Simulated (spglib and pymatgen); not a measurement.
**Sr(SbPd)$_{2}$ in I4/mmm**

Space group I4/mmm (No. 139); a = b = 4.653 Å, c = 10.866 Å, α = β = γ = 90.00°

```json
[
 {"atom": "Sr", "site": "2a", "symmetry": "4/mmm", "x": "0.0000", "y": "0.0000", "z": "0.0000"},
 {"atom": "Sb", "site": "4e", "symmetry": "4mm", "x": "0.0000", "y": "0.0000", "z": "0.3664"},
 {"atom": "Pd", "site": "4d", "symmetry": "-4m2", "x": "0.0000", "y": "0.5000", "z": "0.2500"}
]
```

Problem. Generate every atomic position in the conventional cell.

Solution. 10 atoms, in fractional coordinates:

| atom | x | y | z |
|---|---|---|---|
| Sr | 0.0000 | 0.0000 | 0.0000 |
| Sr | 0.5000 | 0.5000 | 0.5000 |
| Sb | 0.0000 | 0.0000 | 0.3664 |
| Sb | 0.0000 | 0.0000 | 0.6336 |
| Sb | 0.5000 | 0.5000 | 0.1336 |
| Sb | 0.5000 | 0.5000 | 0.8664 |
| Pd | 0.0000 | 0.5000 | 0.2500 |
| Pd | 0.0000 | 0.5000 | 0.7500 |
| Pd | 0.5000 | 0.0000 | 0.2500 |
| Pd | 0.5000 | 0.0000 | 0.7500 |

Structure: Materials Project mp-6961, relaxed with DFT. Analysis: spglib and pymatgen, 0.01 Å.
